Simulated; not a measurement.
# Converging the field response of a CsCaF3 (001), CaF2 faces film, part 2 of 2

Aim: a convergence study of the equivalent conductor thickness of a CsCaF3 (001), CaF2 faces film, with the cost of each setting.

Plane-wave DFT, PBE, built-in PAW (the session's first sound run).

So far, equivalent conductor thickness p/(ε₀AE) (Å): 6.68 in steps 2, 13, 14, 15 and 16.

## 17. Single point, box 27 Å (run 8)

input.yaml reads:

```yaml
crystal:
  lattice:
    - [4.52, 0.0, 0.0]
    - [0.0, 4.52, 0.0]
    - [0.0, 0.0, 27.04]
  atoms:
    - { symbol: Ca, position: [0.5, 0.5, 0.3328402367] }
    - { symbol: F, position: [0.0, 0.5, 0.3328402367] }
    - { symbol: F, position: [0.5, 0.0, 0.3328402367] }
    - { symbol: Cs, position: [0.0, 0.0, 0.4164201183] }
    - { symbol: F, position: [0.5, 0.5, 0.4164201183] }
    - { symbol: Ca, position: [0.5, 0.5, 0.5] }
    - { symbol: F, position: [0.0, 0.5, 0.5] }
    - { symbol: F, position: [0.5, 0.0, 0.5] }
    - { symbol: Cs, position: [0.0, 0.0, 0.5835798817] }
    - { symbol: F, position: [0.5, 0.5, 0.5835798817] }
    - { symbol: Ca, position: [0.5, 0.5, 0.6671597633] }
    - { symbol: F, position: [0.0, 0.5, 0.6671597633] }
    - { symbol: F, position: [0.5, 0.0, 0.6671597633] }
kpoints:
  mp_grid: { grid: [6, 6, 1] }
hamiltonian:
  xc: pbe
scf:
  occupations: { method: fixed }
  convergence: { dr2_threshold: 1.0e-06 }
efield:
  axis: 3
  dipole_correction: true
  ramp_position: 0.97
  ramp_width: 0.06
  amplitude: 0.1
output:
  write_potential: true
  write_density: true
  volumetric_format: npy
```

Launch:

```sh
$ dft run input.yaml --threads 4 --pin off --max-ram 6144MiB --backend cpu --events-out ev --progress --plain --runs-dir out
```

Wall time 6.3 s (4 threads of Intel Xeon 6975P-C (Granite Rapids), shared host); peak memory 1.2 GiB; 24 s of CPU time.

The dipole corresponds to a conductor 6.675 Å thick, -0.02 % from the first choice, at 0.95 times its CPU time.

## 18. Single point, box 27 Å (run 9)

input.yaml: that of step 17 with these lines changed.

```diff
@@ -25,3 +25,3 @@
   occupations: { method: fixed }
-  convergence: { dr2_threshold: 1.0e-06 }
+  convergence: { dr2_threshold: 1.0e-08 }
 efield:
```

It took 6.6 s on 4 threads; peak memory 1.2 GiB.

The dipole corresponds to a conductor 6.676 Å thick, +0.00 % from the first choice, at 0.99 times its CPU time.

## 19. Run, box 27 Å (run 5)

This step: plane-wave DFT, LDA, built-in PAW.

input.yaml: that of step 18 with these lines changed.

```diff
@@ -22,6 +22,6 @@
 hamiltonian:
-  xc: pbe
+  xc: lda
 scf:
   occupations: { method: fixed }
-  convergence: { dr2_threshold: 1.0e-08 }
+  convergence: { dr2_threshold: 1.0e-10 }
 efield:
```

It took 6.8 s on 4 threads; peak memory 1.2 GiB; 26 s of CPU time.

The dipole corresponds to a conductor 6.731 Å thick, +0.82 % from the first choice, at 1.0 times its CPU time.

## 20. Run, box 27 Å (run 6)

This step: plane-wave DFT, r2SCAN, built-in PAW.

input.yaml: that of step 19 with these lines changed.

```diff
@@ -22,3 +22,3 @@
 hamiltonian:
-  xc: lda
+  xc: r2scan
 scf:
```

Wall time 14 s (4 threads); peak memory 2.2 GiB; 53 s of CPU time.

The dipole corresponds to a conductor 6.444 Å thick, -3.47 % from the first choice, at 2.1 times its CPU time.

## 21. Run, box 27 Å (run 7)

This step: plane-wave DFT, PBE, norm-conserving.

input.yaml: that of step 20 with these lines changed.

```diff
@@ -22,3 +22,4 @@
 hamiltonian:
-  xc: r2scan
+  xc: pbe
+  pseudopotentials: { kind: nc }
 scf:
```

Wall time 47 s (4 threads); peak memory 4.8 GiB.

The dipole corresponds to a conductor 6.674 Å thick, -0.04 % from the first choice, at 7.2 times its CPU time.

## 22. Run, box 27 Å (run 8)

This step: plane-wave DFT, PBE, JTH PAW.

input.yaml: that of step 21 with these lines changed.

```diff
@@ -23,3 +23,3 @@
   xc: pbe
-  pseudopotentials: { kind: nc }
+  pseudopotentials: { kind: paw, source: jth }
 scf:
```

The job ended after 49 s (4 threads; peak memory 4.6 GiB; 3.2 min of CPU time).

The dipole corresponds to a conductor 6.664 Å thick, -0.19 % from the first choice, at 7.5 times its CPU time.

## 23. Side by side

Times are for 4 threads of Intel Xeon 6975P-C (Granite Rapids), shared host. The series side by side:

```csv
no.,setting,equivalent conductor thickness p/(ε₀AE) (Å),time,memory (GiB)
1,first choice,6.676,6.7 s,1.2
2,cutoff 250 eV,6.638,3.1 s,0.76
3,cutoff 330 eV,6.669,4.8 s,0.95
4,cutoff 600 eV,6.677,12 s,1.9
5,mesh 1x1,7.139,0.93 s,0.56
6,mesh 2x2,6.689,1.7 s,0.91
7,mesh 3x3,6.676,2.5 s,0.86
8,mesh 12x12,6.676,20 s,1.7
9,vacuum 10 Å,6.675,5 s,0.96
10,vacuum 14 Å,6.677,5.7 s,1.1
11,vacuum 26 Å,6.676,9.4 s,1.5
12,field 0.005 V/Å,6.676,6.7 s,1.2
13,field 0.03 V/Å,6.676,6.6 s,1.2
14,field 0.3 V/Å,6.679,7.2 s,1.2
15,SCF threshold 1e-04 eV,6.675,6.4 s,1.2
16,SCF threshold 1e-06 eV,6.675,6.3 s,1.2
17,SCF threshold 1e-08 eV,6.676,6.6 s,1.2
18,"LDA, built-in PAW (420 eV)",6.731,6.8 s,1.2
19,"r2SCAN, built-in PAW (500 eV)",6.444,14 s,2.2
20,"PBE, norm-conserving (1320 eV)",6.674,47 s,4.8
21,"PBE, JTH PAW (1500 eV)",6.664,49 s,4.6
```

## 24. Summary of results

| Item | Value |
| --- | --- |
| equivalent conductor thickness, first choice | 6.676 Å |
| equivalent conductor thickness, cutoff 600 eV | 6.677 Å |
| equivalent conductor thickness, mesh 1x1 | 7.139 Å |
| equivalent conductor thickness, vacuum 26 Å | 6.676 Å |
| equivalent conductor thickness, LDA, built-in PAW (420 eV) | 6.731 Å |
| equivalent conductor thickness, r2SCAN, built-in PAW (500 eV) | 6.444 Å |

In words: The first choice gives 6.68 Å. Numerical settings off by more than 1 % against it: mesh 1x1 (+6.9 %). The cheapest single change that stays within 0.5 % is mesh 2x2, at 23 % of the CPU time. Functionals and files move it by +0.8 % (LDA, built-in PAW (420 eV)), -3.5 % (r2SCAN, built-in PAW (500 eV)), under 0.1 % (PBE, norm-conserving (1320 eV)) and -0.2 % (PBE, JTH PAW (1500 eV)). The film is symmetric and its atoms are held, so the dipole is the electronic response to the field alone. Times of a few seconds on a shared host rank the settings only roughly. In 2 runs of the series (cutoff 250 eV and vacuum 10 Å) the program warns that electrons reach the sawtooth's ramp, which makes dipole and work function less sure.

[Logs are printed without paths, hosts, clocks, repeated set-up lines and the standing remarks that a program may print on its own settings, such as how far it seeks lower states.]

[Hosts, paths, dates, database ids (printed as entryN), source tags and the programs' standing remarks are cut or masked in the printed files.]

[Maps of the electrostatic potential energy from the program leave out the sawtooth potential of an applied field or a dipole correction, so their vacuum need not be flat; planar profiles and work functions include it.]
